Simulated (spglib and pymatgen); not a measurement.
# Pr₃Co₁₁B₄ in P6/mmm

Space group P6/mmm (No. 191); a = 5.1550 Å, b = 5.1550 Å, c = 9.7339 Å, α = 90.00°, β = 90.00°, γ = 120.00°

```csv
atom,site,symmetry,x,y,z
Pr,2e,6mm,0.0000,0.0000,0.3408
Pr,1a,6/mmm,0.0000,0.0000,0.0000
Co,3g,mmm,0.5000,0.5000,0.5000
Co,6i,2mm,0.5000,0.5000,0.2047
Co,2c,-6m2,0.3333,0.6667,0.0000
B,4h,3m.,0.3333,0.6667,0.3500
```

Question: How many optical modes are there at Γ, of which symmetry, and which show in IR and Raman spectra?

Answer: Point group 6/mmm, 18 atoms in the primitive cell, 54 modes. Γ = 3A1g + 3B1g + B2g + 4E1g + 3E2g + 6A2u + 2B1u + 3B2u + 8E1u + 3E2u. Acoustic: A2u + E1u. IR active: 5A2u + 7E1u. Raman active: 3A1g + 4E1g + 3E2g. Silent: 3B1g + B2g + 2B1u + 3B2u + 3E2u. (Labels as in phonopy's character tables, standard setting.)

Structure: Materials Project mp-5457, relaxed with DFT. Analysis: spglib and pymatgen, 0.01 Å.
